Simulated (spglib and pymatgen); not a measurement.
A powder of Ni$_{17}$S$_{18}$ is trigonal.

Simulated powder pattern, Cu Kα, λ = 1.54184 Å (kinematic, ideal powder, no thermal factors, no anomalous dispersion; the 18 strongest lines at most, above 1 %, up to 2θ = 90°):

| 2θ (°) | I/Imax (%) |
|---|---|
| 11.45 | 2.4 |
| 23.01 | 2.2 |
| 30.05 | 60 |
| 34.78 | 5.4 |
| 34.82 | 34 |
| 39.52 | 2.6 |
| 46.61 | 100 |
| 53.36 | 48 |
| 62.38 | 5.0 |
| 62.46 | 6.5 |
| 65.29 | 4.4 |
| 65.31 | 4.5 |
| 73.43 | 5.2 |
| 73.52 | 22 |
| 81.33 | 4.9 |
| 86.54 | 2.1 |
| 86.61 | 4.3 |
| 89.17 | 4.1 |

**Question.** What lattice and cell parameters give these lines?

**Answer.** Centring R, a = 10.302 Å, b = 10.302 Å, c = 15.475 Å, α = 90.00°, β = 90.00°, γ = 120.00°. Lines: 11.45° (1 0 -1 1), 23.01° (2 0 -2 2), 30.05° (3 0 -3 0), 34.78° (0006), 34.82° (3 0 -3 3)+(0 3 -3 3), 39.52° (1 2 -3 5), 46.61° (3 0 -3 6)+(0 3 -3 6), 53.36° (3 3 -6 0), 62.38° (0 3 -3 9)+(3 0 -3 9), 62.46° (6 0 -6 0), 65.29° (3 3 -6 6), 65.31° (0 6 -6 3)+(6 0 -6 3), 73.43° (0 0 0 12), 73.52° (0 6 -6 6)+(6 0 -6 6), 81.33° (0 3 -3 12)+(3 0 -3 12), 86.54° (6 0 -6 9)+(0 6 -6 9), 86.61° (6 3 -9 0), 89.17° (6 3 -9 3)+(3 6 -9 3). The structure behind the pattern has space group R-3m, hexagonal axes (No. 166); the lines alone need not fix it.

Structure: Materials Project mp-28105, relaxed with DFT. By spglib and pymatgen, symprec 0.01 Å.
